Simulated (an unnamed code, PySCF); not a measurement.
Spin states of I3Nb (SMILES [I][Nb]([I])[I]), each relaxed with B3LYP-D3(BJ)/def2-TZVP.
State 1 (charge 0, multiplicity 3):
```xyz
4

Nb     0.053    -0.007     0.028
I     -2.127    -1.466    -0.349
I     -0.114     2.350    -1.170
I      2.129    -0.810     1.435
```
State 2 (charge 0, multiplicity 1):
```json
[
 {"atom": "Nb", "x (Å)": "-0.0141", "y (Å)": "0.0165", "z (Å)": "-0.0141"},
 {"atom": "I", "x (Å)": "-2.0831", "y (Å)": "-1.5502", "z (Å)": "-0.2885"},
 {"atom": "I", "x (Å)": "-0.0080", "y (Å)": "2.3752", "z (Å)": "-1.1310"},
 {"atom": "I", "x (Å)": "2.0472", "y (Å)": "-0.7746", "z (Å)": "1.3775"}
]
```

Singlets are restricted, other states unrestricted; no spin–orbit coupling, no relativity up to Kr; see below for the cores. The largest T1 diagnostic is 0.023.

Run with the unnamed code with Gaussian orbitals; PySCF for the dispersion terms.  In def2 rows elements past Kr take small-core potentials, without spin–orbit coupling.

**Question.** One of these levels gives 0.429 eV for the energy of the multiplicity-1 state less that of the multiplicity-3 state. Which?
A) B3LYP/def2-TZVPP
B) BLYP-D3(BJ)/def2-TZVPP
C) PBE/def2-TZVPP
D) r2SCAN-D4/def2-TZVPP

**Answer.** B, BLYP-D3(BJ)/def2-TZVPP. The others give 0.580 (PBE/def2-TZVPP), 0.750 (r2SCAN-D4/def2-TZVPP), 0.525 (B3LYP/def2-TZVPP)
